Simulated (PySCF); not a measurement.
CH₆AlAsO, SMILES C[O][AlH][AsH2].

The structure is a stationary point at ωB97X-D3(BJ)/def2-SVP. The structure was generated by enumeration; whether it is a known compound was not checked. The values are those of a single conformer.

Calculation: ωB97X-D3(BJ)/def2-SVP (PySCF 2.14.0).

Frequencies are harmonic and unscaled.

| mode | ν (cm⁻¹) | IR (km/mol) | moving atoms (share of kinetic energy) |
|---|---|---|---|
| 1 | 82 | 0.5 | H 44 %, Al 20 %, C 16 %, As 11 %, O 8 % |
| 2 | 89 | 0.1 | H 76 %, C 8 % |
| 3 | 96 | 3.0 | H 60 %, C 15 %, Al 13 %, O 10 % |
| 4 | 114 | 4.4 | O 45 %, H 45 % |
| 5 | 169 | 13.1 | O 44 %, C 21 %, H 17 %, As 15 % |
| 6 | 357 | 14.5 | Al 55 %, As 24 %, H 16 % |
| 7 | 405 | 80.9 | H 91 % |
| 8 | 553 | 68.8 | H 84 %, Al 12 % |
| 9 | 570 | 37.3 | H 87 %, Al 9 % |
| 10 | 677 | 134.7 | H 76 %, O 15 % |
| 11 | 756 | 161.5 | Al 46 %, H 23 %, C 17 %, O 14 % |
| 12 | 1012 | 26.7 | H 99 % |
| 13 | 1190 | 53.4 | H 67 %, C 22 %, O 11 % |
| 14 | 1197 | 1.0 | H 77 %, C 19 % |
| 15 | 1258 | 377.0 | O 54 %, C 31 %, H 11 % |
| 16 | 1485 | 1.8 | H 97 % |
| 17 | 1490 | 6.9 | H 91 % |
| 18 | 1494 | 23.2 | H 92 % |
| 19 | 1953 | 234.4 | H 96 % |
| 20 | 2252 | 80.5 | H 99 % |
| 21 | 2268 | 86.2 | H 99 % |
| 22 | 3019 | 100.5 | H 97 % |
| 23 | 3102 | 47.6 | H 90 %, C 10 % |
| 24 | 3119 | 37.5 | H 90 %, C 10 % |
